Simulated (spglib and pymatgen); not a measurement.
**OsPt4: one structure**

```yaml
crystal:
  lattice:
    - [1.39818, 0.80724, 11.37780]
    - [-1.39818, 0.80724, 11.37780]
    - [0.00000, -1.61448, 11.37780]
  atoms:
    - { symbol: Os, position: [0.00000, 0.00000, 0.00000] }
    - { symbol: Pt, position: [0.39713, 0.39713, 0.39713] }
    - { symbol: Pt, position: [0.60287, 0.60287, 0.60287] }
    - { symbol: Pt, position: [0.79905, 0.79905, 0.79905] }
    - { symbol: Pt, position: [0.20095, 0.20095, 0.20095] }
```

### Question
Compute the reciprocal basis b1, b2, b3 (a_i·b_j = 2π δ_ij).

### Answer
rows in 1/Å:
```
 2.2469   1.2973   0.1841
-2.2469   1.2973   0.1841
 0.0000  -2.5945   0.1841
```

Zone volume 3.219 Å⁻³.

### Question
How many irreducible k-points remain of a Γ-centred 9×9×9 mesh, with time reversal?

### Answer
85 of 729.

### Question
Which high-symmetry points and path would a band plot use?

### Answer
This is not unique; one that fits is the path of Hinuma et al. (seekpath, lattice type hR1): Γ–T, T–H_2, H_0–L, L–Γ, Γ–S_0, S_2–F, F–Γ.

```tsv
point	k1	k2	k3
Γ	0.0000	0.0000	0.0000
T	0.5000	0.5000	0.5000
H_2	0.8300	0.1700	0.5000
H_0	0.5000	-0.1700	0.1700
L	0.5000	0.0000	0.0000
S_0	0.3350	-0.3350	0.0000
S_2	0.6650	0.0000	0.3350
F	0.5000	0.0000	0.5000
```

Coordinates from mp-1220039 of the Materials Project (computed, not measured). (spglib and pymatgen; tolerance 0.01 Å.)
